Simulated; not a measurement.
# Stack of H-SiSi-Cl chair under HfGe2As4, shifted by a third of the diagonal in a perpendicular field, part 2 of 3

Wanted: the out-of-plane response of the stack of H-SiSi-Cl chair under HfGe2As4, shifted by a third of the diagonal. A positive field points along +c.

Plane-wave DFT, PBE-D3(BJ), built-in PAW (the session's first sound run).

So far. Step 2 (Relaxing the slab): The lattice constant a goes from 3.697 to 3.832 Å.

**3. Atoms held, field 0, start network**

A sawtooth potential applies the field, turning back in the middle of the vacuum. With the dipole correction the typed value is the field outside the slab. The induced dipole is small, so the SCF threshold is tight.

The cell differs from the one that the last finished run ended in (c 64.410 → 35.412 Å).

The input, input.yaml:

```yaml
crystal:
  lattice:
    - [3.8324745628, 0.0, 0.0]
    - [-1.9162372814, 3.3190203307, 0.0]
    - [0.0, 0.0, 35.4115205588]
  atoms:
    - { symbol: Cl, position: [0.6666666667, 0.3333333333, 0.2541545762] }
    - { symbol: Si, position: [0.6666666667, 0.3333333333, 0.3125793851] }
    - { symbol: Si, position: [0.3333333333, 0.6666666667, 0.3338315607] }
    - { symbol: H, position: [0.3333333333, 0.6666666667, 0.3763050961] }
    - { symbol: As, position: [0.3333333333, 0.6666666667, 0.4596071301] }
    - { symbol: Ge, position: [0.6666666667, 0.3333333333, 0.4912360157] }
    - { symbol: As, position: [0.6666666667, 0.3333333333, 0.5596834761] }
    - { symbol: Hf, position: [0.3333333333, 0.6666666667, 0.602715994] }
    - { symbol: As, position: [0.6666666667, 0.3333333333, 0.6457083013] }
    - { symbol: Ge, position: [0.6666666667, 0.3333333333, 0.7142064775] }
    - { symbol: As, position: [0.3333333333, 0.6666666667, 0.7458454238] }
kpoints:
  mp_grid: { grid: [18, 18, 1] }
  band_path:
    path: [[0, 0, 0], [0.5, 0, 0], [0.33333333, 0.33333333, 0], [0, 0, 0]]
    npoints: 16
hamiltonian:
  xc: pbe
  dispersion: d3bj
scf:
  occupations: { method: fermi_dirac, width: 0.05 }
  convergence: { dr2_threshold: 1.0e-10 }
efield:
  axis: 3
  dipole_correction: true
  ramp_position: 0.97
  ramp_width: 0.06
  amplitude: 0
output:
  dos: { projected: true, e_range: [-6, 5] }
  bader: true
  write_potential: true
  write_density: true
  volumetric_format: npy
  elf: true
```

On the command line:

```console
dft run input.yaml --threads 4 --pin off --max-ram 12288MiB --backend cpu --events-out ev --progress --plain --runs-dir out
```

Numbers of over 12 decimals in the logs are rounded to 6 here.

The program printed:

```text
[...]
Crystal: 11 atoms, lattice volume = 450.437 Å³
Basis set: ecut = 420 eV, 8783 PW (Γ)
Bands: 78, of which v1, the nominal top of the filled ones, is band 65 counted from 1 (64 counted from 0)
Symmetry: 6 space group operations
[...]
k-points: 37 of 324 (time reversal used)
[...]
SCF iter   1: F=—  HF=-46108.335998 eV  |F-HF|=—  |Δ(HF+E_count)|=         —  Δρ=2.23e-3  dr2=1.36e-1  ethr=1.77e-3  p=0.091 e·Å  D=3.64e-2 V/Å  ΔV_dip=-1.29 eV  dr2_dipole=6.47e-2  V_vac-E_F(+/−)=4.93/6.22 eV  ⟨swp⟩=7.1  Hψ=11347  notcnv=0  defer=89
efield: sawtooth ramp at fractional position 0.9700 (set: `efield.ramp_position`, or a place that a band, a saddle search or an elastic batch's reference lends), width 0.0600; the density the first Hamiltonian is built on has a dipole p = 0.091 e·Å; the dipole correction subtracts the counter field D = 3.64e-2 V/Å, which shifts the + side's vacuum level by -1.29 eV against the − side's; the planar-averaged density in the ramp window peaks in size at 1.3e-5 e/Å³
[...]
SCF iter   2: F=—  HF=-46108.344403 eV  |F-HF|=—  |Δ(HF+E_count)|=   8.41e-3  Δρ=1.86e-3  dr2=8.65e-2  ethr=1.04e-4  p=0.051 e·Å  D=2.04e-2 V/Å  ΔV_dip=-0.72 eV  dr2_dipole=9.83e-4  V_vac-E_F(+/−)=4.98/5.70 eV  ⟨swp⟩=3.1  Hψ=4440  notcnv=0  defer=193
[...]
SCF iter  13: F=-46108.328033 eV  HF=-46108.328033 eV  |F-HF|=2.11e-10  |Δ(HF+E_count)|=  2.33e-10  Δρ=4.77e-8  dr2=1.77e-11  ethr=1.00e-12  p=0.063 e·Å  D=2.52e-2 V/Å  ΔV_dip=-0.89 eV  dr2_dipole=2.85e-12  V_vac-E_F(+/−)=4.98/5.87 eV  ⟨swp⟩=12.2  Hψ=9219  notcnv=0
SCF 1 converged in 13 iterations: F = -46108.328033 eV  dr2 = 1.77e-11
[...]
NSCF: frozen V_eff on 49 k-points
efield: sawtooth ramp at fractional position 0.9700 (kept from the solve that this one continues, or follows in the run), width 0.0600; the density the first Hamiltonian is built on has a dipole p = 0.063 e·Å; the dipole correction subtracts the counter field D = 2.52e-2 V/Å, which shifts the + side's vacuum level by -0.89 eV against the − side's; the planar-averaged density in the ramp window peaks in size at 1.0e-6 e/Å³
[...]
SCF converged after 13 iterations
Free energy (F): -46108.328033 eV
[...]
Internal energy: -46108.318680 eV  (E = F + TS)
E sigma→0 (E₀):  -46108.323356 eV
Entropy (-TS):   -0.009353 eV (-0.850 meV/atom)
Fermi energy:    1.657321 eV
Dipole field:    D = 0.025208 V/Å  (p = 0.062749 e·Å, saw-weighted, corrected)
Work function:   Φ+ = 4.9768 eV   Φ− = 5.8694 eV
Levels:          The Fermi level and band energies are counted from a zero that moves with the ramp; work functions are not
[...]
--- Band table (eV; the first three rows and the last of 37) ---
  k-point 0: bands = [... 61 lower, 1.6292, 1.6292, 1.6960, 1.6960, 2.2555, 2.6917, 3.3412, 3.5493, ... 9 higher]
  k-point 1: bands = [... 61 lower, 1.3542, 1.5663, 1.5991, 1.6384, 2.4656, 3.0618, 3.4738, 3.7374, ... 9 higher]
  k-point 2: bands = [... 61 lower, 0.9513, 1.3772, 1.4046, 1.4831, 2.6013, 3.5582, 3.6926, 4.0167, ... 9 higher]
  k-point 36: bands = [... 61 lower, -0.8265, -0.5078, 0.2079, 1.0357, 3.0106, 3.0776, 3.9107, 4.2505, ... 9 higher]
--- Bader charges: 11 sites ---
  site symbol  charge [e]  shift [e]
     0     Cl     -0.7236     0.0041
     1     Si      0.6718     0.0050
     2     Si      0.6744     0.0126
     3      H     -0.6237     0.0035
     4     As     -0.2828     0.0003
     5     Ge      0.4248     0.0003
     6     As     -0.9885     0.0006
     7     Hf      1.6971     0.0012
     8     As     -0.9909     0.0006
     9     Ge      0.4249     0.0003
    10     As     -0.2836     0.0003
  estimated error of the sums over rays = 8.4e-4 e
```

Wall time 83 s (4 threads of Intel Xeon Platinum 8375C at 2.90GHz (Ice Lake), shared host); peak memory 2.1 GiB.

Numbers from this step:

```
energy at zero smearing        : -46108.3234 eV
work function, upper face      : 4.977 eV
work function, lower face      : 5.869 eV
dipole along the normal        : 0.06275 e·Å
step between the vacuum levels : -0.8926 eV
```

Running mean over a fixed 2.5 Å (it still follows the layers) of the planar mean; the ramp of the sawtooth is left out. Electron's electrostatic potential energy less the Fermi level against z:

```
z (Å)  electron's electrostatic potential energy less the Fermi level (eV)
    4                                                                 5.87
    5                                                                 5.87
    6                                                                 5.86
    7                                                                 5.58
    8                                                                 2.75
    9                                                                0.776
   10                                                                -2.60
   11                                                                -5.71
   12                                                                -5.31
   13                                                                0.135
   14                                                                 3.50
   15                                                                 2.22
   16                                                                -1.79
   17                                                                -4.25
   18                                                                -2.59
   19                                                               -0.270
   20                                                                -2.88
   21                                                                -5.94
   22                                                                -5.31
   23                                                                -1.48
   24                                                               -0.735
   25                                                                -3.17
   26                                                                -4.13
   27                                                               -0.207
   28                                                                 3.27
   29                                                                 4.84
   30                                                                 4.97
   31                                                                 4.98
   32                                                                 4.98
```

The density of states has structure finer than the step of the table below, so its rows give means over 0.2 eV, whole bins alone (the curve runs from -6 to 1.99 eV). Peaks (eV: height): -4.35: 11.9, -3.93: 12.6, -2.64: 13.7, -2.53: 17.9, -1.89: 17.7, -1.45: 18.6, -0.93: 13.1.

The density of states by energy, zero at the Fermi level; means over each step:

```
energy (eV)  density of states (states/eV a cell)
       -5.8                                 0.709
       -5.6                                 0.964
       -5.4                                 0.143
       -5.2                                     0
       -5.0                                     0
       -4.8                                     0
       -4.6                                  1.72
       -4.4                                  6.02
       -4.2                                  8.46
       -4.0                                  9.00
       -3.8                                  7.43
       -3.6                                  7.96
       -3.4                                  5.20
       -3.2                                  4.57
       -3.0                                  6.92
       -2.8                                  6.13
       -2.6                                  10.4
       -2.4                                  7.80
       -2.2                                  6.37
       -2.0                                  7.35
       -1.8                                  9.92
       -1.6                                  5.55
       -1.4                                  7.98
       -1.2                                  6.20
       -1.0                                  9.87
       -0.8                                  8.53
       -0.6                                  4.03
       -0.4                                  1.96
       -0.2                                  1.29
        0.0                                 0.966
        0.2                                  1.18
        0.4                                  1.76
        0.6                                  2.86
        0.8                                  2.16
        1.0                                 0.853
        1.2                                 0.986
        1.4                                  2.69
        1.6                                  4.52
        1.8                                  2.55
```

Projected DOS per atom over height of the atomic layer and energy from the Fermi level. Layers: Cl Si Si H As Ge As Hf As Ge As from below.

Ten even steps from '_' (0.00 states/eV) to '@' (2.91 states/eV), each cell a mean:
```
________....__..__....
________....__::__....
______________..______
______________++______
______________--______
______________..______
____________......____
____..__::__++--++__::
....::__--__++==++__--
::..::__::..::::::..::
::__..__==::--::--::++
--__..__::..::..::..::
@@..::..::::::....::::
++....__::..........::
--....__..............
==::::..::..::::::....
**----......--::--::..
--::::__..::..........
______________________
______________________
______________________
______________________
```
Columns: height of the atomic layer (Å) from 9 to 26.4 (not evenly spaced); rows upwards: energy from the Fermi level (eV) from -5.96 to 1.96.

Electronic bands along the path, in eV, zero at the Fermi level:

```
  point  band 62  band 63  band 64  band 65  band 66  band 67  band 68  band 69
      Γ    -0.03    -0.03     0.04     0.04     0.60     1.03     1.68     1.89
halfway    -0.87    -0.86    -0.77    -0.73     0.55     1.67     1.73     2.25
      M    -1.41    -1.28    -1.20    -0.36    -0.06     1.26     1.35     1.85
halfway    -1.82    -1.72    -1.37    -0.83     0.60     1.68     2.38     2.90
      K    -2.48    -2.17    -1.45    -0.62     1.35     1.42     2.25     2.59
halfway    -1.37    -1.03    -0.94    -0.82     0.63     2.18     2.93     2.94
      Γ    -0.03    -0.03     0.04     0.04     0.60     1.03     1.68     1.89
```

ELF in the ca plane at fractional y = 0.333, with atoms of Cl and Si and Ge and As within 0.2 Å of it. It is the smooth field of the valence electrons, not physical close to the nuclei.

Ten even steps from '0' (0.00) to '9' (0.89), each cell a mean:
```
00000000147999743699973110000134566544456788
00000000269999976458862000000012443224676656
00000000369965897233442000000001331003676323
00000000369955897333442000000001331003676223
00000000269999986357762000000002343224676556
00000000258999854589973100000123565444456778
00000000024676412589863232001455666643224677
00000000000010001367643455102576655431001233
00000000000000000367643465102577655421001222
00000000013565311589863232001466666642123576
```
Columns run along c (16.0 Å, from fractional 0.13 to 0.58 of the cell), rows up along a (3.8 Å). Atoms in or near the plane, at fractional coordinates: Cl at (0.25, 0.67), Si at (0.31, 0.67), Ge at (0.49, 0.67), As at (0.56, 0.67).

Valence density in the ca plane at fractional y = 0.333, with atoms of Cl and Si and Ge and As within 0.2 Å of it. It is the smooth field of the valence electrons, not physical close to the nuclei.

Ten steps, logarithmic in the rise over the least value, from '0' (0 e/Å³) to '9' (27 e/Å³), each cell a mean:
```
00000000000000000112211111111000000000011121
00000000000000000234332111211000000000011344
00000000000000001343342210111000000000012699
00000000000000001332343210111000000000012699
00000000000000001234432111211000000000011355
00000000000000000122211111211000000000011222
00000000000000000001000011111000000000111111
00000000000000000000000001111000000000111110
00000000000000000000000001111000000000111110
00000000000000000000000011111000000000111110
```
Columns run along c (16.0 Å, from fractional 0.06 to 0.51 of the cell), rows up along a (3.8 Å). Atoms in or near the plane, at fractional coordinates: Cl at (0.25, 0.67), Si at (0.31, 0.67), Ge at (0.49, 0.67).

Electrostatic potential energy in the ca plane at fractional y = 0.333, with atoms of Cl and Si and Ge and As within 0.2 Å of it. With pseudopotentials it is smooth inside the atoms' cores, unlike the true potential.

Values in eV, 6 rows by 16 columns, each cell a mean:
```
  7   7   7   7   7   7  -1  -7  -4 -12   3   6   6   5   0 -14
  7   7   7   7   7   6 -23 -36 -23 -40  -1   6   6   5  -7 -37
  7   7   7   7   7   6 -18 -31 -19 -35   0   6   6   5  -5 -33
  7   7   7   7   7   7   4   1   0  -4   3   6   6   5   1  -6
  7   7   7   7   7   7   7   7   5   1   1   5   6   4  -1   3
  7   7   7   7   7   7   7   6   4   1   2   5   6   4   0   2
```
Columns run along c (16.0 Å, from fractional 0.06 to 0.51 of the cell; values clipped at the 3rd and 97th percentile), rows up along a (3.8 Å). Atoms in or near the plane, at fractional coordinates: Cl at (0.25, 0.67), Si at (0.31, 0.67), Ge at (0.49, 0.67).

The work function of the upper face is 4.98 eV.

**4. Atoms held, field 0.03 V/Å**

Edit input.yaml of step 3 so:

```diff
@@ -33,6 +33,4 @@
   ramp_width: 0.06
-  amplitude: 0
+  amplitude: 0.03
 output:
-  dos: { projected: true, e_range: [-6, 5] }
-  bader: true
   write_potential: true
@@ -40,2 +38 @@
   volumetric_format: npy
-  elf: true
```

The program printed:

```text
[...]
Crystal: 11 atoms, lattice volume = 450.437 Å³
Basis set: ecut = 420 eV, 8783 PW (Γ)
Bands: 78, of which v1, the nominal top of the filled ones, is band 65 counted from 1 (64 counted from 0)
Symmetry: 6 space group operations
[...]
k-points: 37 of 324 (time reversal used)
[...]
k-point 0: bands = [... 61 lower, 1.6267, 1.6267, 1.7054, 1.7054, 2.2675, 2.7036, 3.3514, 3.5467, ... 9 higher]
  k-point 1: bands = [... 61 lower, 1.3515, 1.5637, 1.6084, 1.6478, 2.4772, 3.0735, 3.4846, 3.7345, ... 9 higher]
  k-point 2: bands = [... 61 lower, 0.9615, 1.3866, 1.4018, 1.4925, 2.6120, 3.5690, 3.7046, 4.0139, ... 9 higher]
  k-point 36: bands = [... 61 lower, -0.8307, -0.5002, 0.2192, 1.0462, 3.0214, 3.0869, 3.9197, 4.2613, ... 9 higher]
[key lines of the parts left out:]
SCF converged after 16 iterations
Free energy (F): -46108.330501 eV
Fermi energy:    1.665266 eV
Dipole field:    D = 0.040886 V/Å  (p = 0.101776 e·Å, saw-weighted, corrected)
```

The job ended after 61 s (4 threads; peak memory 2 GiB).

The dipole is 0.102 e·Å, 0.0390 e·Å from its value without field.

**5. Atoms held, field -0.03 V/Å**

Edit input.yaml of step 4 so:

```diff
@@ -33,3 +33,3 @@
   ramp_width: 0.06
-  amplitude: 0.03
+  amplitude: -0.03
 output:
```

The program printed:

```text
[...]
Crystal: 11 atoms, lattice volume = 450.437 Å³
Basis set: ecut = 420 eV, 8783 PW (Γ)
Bands: 78, of which v1, the nominal top of the filled ones, is band 65 counted from 1 (64 counted from 0)
Symmetry: 6 space group operations
[...]
k-points: 37 of 324 (time reversal used)
[...]
k-point 0: bands = [... 61 lower, 1.6312, 1.6312, 1.6870, 1.6870, 2.2437, 2.6801, 3.3314, 3.5513, ... 9 higher]
  k-point 1: bands = [... 61 lower, 1.3564, 1.5683, 1.5901, 1.6294, 2.4544, 3.0503, 3.4634, 3.7397, ... 9 higher]
  k-point 2: bands = [... 61 lower, 0.9415, 1.3681, 1.4068, 1.4741, 2.5908, 3.5475, 3.6811, 4.0190, ... 9 higher]
  k-point 36: bands = [... 61 lower, -0.8229, -0.5151, 0.1970, 1.0255, 3.0000, 3.0687, 3.9021, 4.2400, ... 9 higher]
[key lines of the parts left out:]
SCF converged after 16 iterations
Free energy (F): -46108.326737 eV
Fermi energy:    1.649745 eV
Dipole field:    D = 0.009497 V/Å  (p = 0.023641 e·Å, saw-weighted, corrected)
```

Wall time 58 s (4 threads); peak memory 2 GiB; 3.8 min of CPU time.

The dipole is 0.0236 e·Å, -0.0391 e·Å from its value without field.

**6. Single point, field 0.15 V/Å**

Edit input.yaml of step 5 so:

```diff
@@ -31,5 +31,5 @@
   dipole_correction: true
-  ramp_position: 0.97
-  ramp_width: 0.06
-  amplitude: -0.03
+  ramp_position: 0.9687
+  ramp_width: 0.0675
+  amplitude: 0.15
 output:
```

The program printed:

```text
[...]
Crystal: 11 atoms, lattice volume = 450.437 Å³
Basis set: ecut = 420 eV, 8783 PW (Γ)
Bands: 78, of which v1, the nominal top of the filled ones, is band 65 counted from 1 (64 counted from 0)
Symmetry: 6 space group operations
[...]
k-points: 37 of 324 (time reversal used)
[...]
k-point 0: bands = [... 61 lower, 1.6018, 1.6018, 1.7456, 1.7456, 2.3161, 2.7532, 3.3935, 3.5233, ... 9 higher]
  k-point 1: bands = [... 61 lower, 1.3260, 1.5385, 1.6482, 1.6880, 2.5243, 3.1217, 3.5301, 3.7089, ... 9 higher]
  k-point 2: bands = [... 61 lower, 1.0047, 1.3757, 1.4268, 1.5326, 2.6566, 3.6112, 3.7558, 3.9894, ... 9 higher]
  k-point 36: bands = [... 61 lower, -0.8131, -0.4676, 0.2653, 1.0905, 3.0665, 3.1265, 3.9584, 4.3052, ... 9 higher]
[key lines of the parts left out:]
SCF converged after 16 iterations
Free energy (F): -46108.352031 eV
Fermi energy:    1.700138 eV
Dipole field:    D = 0.103089 V/Å  (p = 0.256617 e·Å, saw-weighted, corrected)
```

Run time: 60 s. Hardware: 4 threads; peak memory 2 GiB.

The dipole is 0.257 e·Å, 0.194 e·Å from its value without field.

**7. Single point, field 0.25 V/Å**

Edit input.yaml of step 6 so:

```diff
@@ -33,3 +33,3 @@
   ramp_width: 0.0675
-  amplitude: 0.15
+  amplitude: 0.25
 output:
```

The program printed:

```text
[...]
Crystal: 11 atoms, lattice volume = 450.437 Å³
Basis set: ecut = 420 eV, 8783 PW (Γ)
Bands: 78, of which v1, the nominal top of the filled ones, is band 65 counted from 1 (64 counted from 0)
Symmetry: 6 space group operations
[...]
k-points: 37 of 324 (time reversal used)
[...]
k-point 0: bands = [... 61 lower, 1.5481, 1.5481, 1.7993, 1.7993, 2.3718, 2.8124, 3.4342, 3.4862, ... 9 higher]
  k-point 1: bands = [... 61 lower, 1.2730, 1.4846, 1.7015, 1.7416, 2.5798, 3.1785, 3.5869, 3.6574, ... 9 higher]
  k-point 2: bands = [... 61 lower, 1.0582, 1.3211, 1.4801, 1.5861, 2.7115, 3.6580, 3.8177, 3.9425, ... 9 higher]
  k-point 36: bands = [... 61 lower, -0.7576, -0.4242, 0.3195, 1.1460, 3.1217, 3.1795, 4.0110, 4.3572, ... 9 higher]
[key lines of the parts left out:]
SCF converged after 17 iterations
Free energy (F): -46108.384001 eV
Fermi energy:    1.751077 eV
Dipole field:    D = 0.153420 V/Å  (p = 0.381904 e·Å, saw-weighted, corrected)
```

Wall time 56 s (4 threads); peak memory 2 GiB; 3.6 min of CPU time.

The dipole is 0.382 e·Å, 0.319 e·Å from its value without field.

(Continued in part 3 of 3.)

[Logs are printed without paths, hosts, clocks, repeated set-up lines and the standing remarks that a program may print on its own settings, such as how far it seeks lower states.]

[Hosts, paths, dates, database ids (printed as entryN), source tags and the programs' standing remarks are cut or masked in the printed files.]

[Maps of the electrostatic potential energy from the program leave out the sawtooth potential of an applied field or a dipole correction, so their vacuum need not be flat; planar profiles and work functions include it.]

[The density of states shown here was stored with 400 of the rows of the run's finer table, so its peaks can read low, often by over a quarter, or be missed, and its means over a window can be off by a tenth or more.]
